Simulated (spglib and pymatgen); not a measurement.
**CsPbCl₃ in Amm2**

```cif
data_Cl12Cs4Pb4
_chemical_formula_sum 'Cs4 Pb4 Cl12'
_space_group_name_H-M_alt 'Amm2'
_space_group_IT_number 38
_space_group_name_Hall 'A 2 -2'
_cell_length_a 5.76357
_cell_length_b 11.11826
_cell_length_c 11.13439
_cell_angle_alpha 90.000
_cell_angle_beta 90.000
_cell_angle_gamma 90.000
loop_
_space_group_symop_operation_xyz
  'x, y, z'
  '-x, -y, z'
  '-x, y, z'
  'x, -y, z'
  'x, y+1/2, z+1/2'
  '-x, -y+1/2, z+1/2'
  '-x, y+1/2, z+1/2'
  'x, -y+1/2, z+1/2'
loop_
_atom_site_label
_atom_site_type_symbol
_atom_site_symmetry_multiplicity
_atom_site_Wyckoff_symbol
_atom_site_fract_x
_atom_site_fract_y
_atom_site_fract_z
_atom_site_occupancy
Cs1 Cs 2 b 0.50000 0.50000 0.49499 1
Cs2 Cs 2 b 0.50000 0.50000 0.98979 1
Pb1 Pb 4 d 0.00000 0.25064 0.24279 1
Cl1 Cl 4 d 0.00000 0.19135 0.49324 1
Cl2 Cl 4 e 0.50000 0.25105 0.24066 1
Cl3 Cl 2 a 0.00000 0.00000 0.80461 1
Cl4 Cl 2 a 0.00000 0.00000 0.18523 1
```

Q: Decompose the zone-centre vibrations into irreducible representations and say which are IR or Raman active.

A: Point group mm2, 10 atoms in the primitive cell, 30 modes. Γ = 10A1 + 3A2 + 7B1 + 10B2. Acoustic: A1 + B1 + B2. IR active: 9A1 + 6B1 + 9B2. Raman active: 9A1 + 3A2 + 6B1 + 9B2. Silent: none. (Labels as in phonopy's character tables, standard setting.)

The structure is the DFT-relaxed one (GGA, GGA+U or r2SCAN) of Materials Project entry mp-675524. (spglib and pymatgen; tolerance 0.01 Å.)
